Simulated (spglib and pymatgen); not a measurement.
# TlPPd₅ structure problem

Space group P4/mmm (No. 123); a = b = 3.971 Å, c = 7.065 Å, α = β = γ = 90.00°

```json
[
 {"atom": "Tl", "site": "1c", "symmetry": "4/mmm", "x": "0.5000", "y": "0.5000", "z": "0.0000"},
 {"atom": "P", "site": "1b", "symmetry": "4/mmm", "x": "0.0000", "y": "0.0000", "z": "0.5000"},
 {"atom": "Pd", "site": "4i", "symmetry": "2mm.", "x": "0.0000", "y": "0.5000", "z": "0.3031"},
 {"atom": "Pd", "site": "1a", "symmetry": "4/mmm", "x": "0.0000", "y": "0.0000", "z": "0.0000"}
]
```

### Question
List the strongest reflections for neutron radiation (λ = 1.5401 Å).

### Answer
Simulated powder pattern, neutron, λ = 1.5401 Å (kinematic, ideal powder, no thermal factors, coherent scattering alone; the 30 strongest lines at most, above 1 %, up to 2θ = 90°):

```csv
2θ (°),d (Å),I/Imax (%),hkl
25.70,3.462,10,(101)
34.33,2.610,28,(111)
38.17,2.355,17,(003)
41.01,2.198,100,(112)
44.69,2.026,3.7,(103)
45.64,1.986,53,(200)
50.52,1.804,5.1,(113)
51.70,1.766,7.3,(004)
53.11,1.722,5.6,(211)
60.96,1.518,30,(203)
62.00,1.495,7.0,(114)
65.79,1.418,4.0,(213)
66.05,1.413,1.5,(005)
66.52,1.404,29,(220)
70.68,1.331,1.8,(105)
71.40,1.320,18,(204)
72.57,1.301,1.8,(301)
75.19,1.262,29,(115)
77.04,1.236,15,(311)
79.36,1.206,22,(223)
81.20,1.183,71,(312)
81.69,1.177,5.3,(006)
83.72,1.154,1.5,(303)
83.96,1.151,4.6,(205)
88.04,1.108,4.8,(313)
88.28,1.106,2.9,(215)
88.96,1.099,14,(224)
```

Coordinates from mp-1025348 of the Materials Project (computed, not measured). (spglib and pymatgen; tolerance 0.01 Å.)
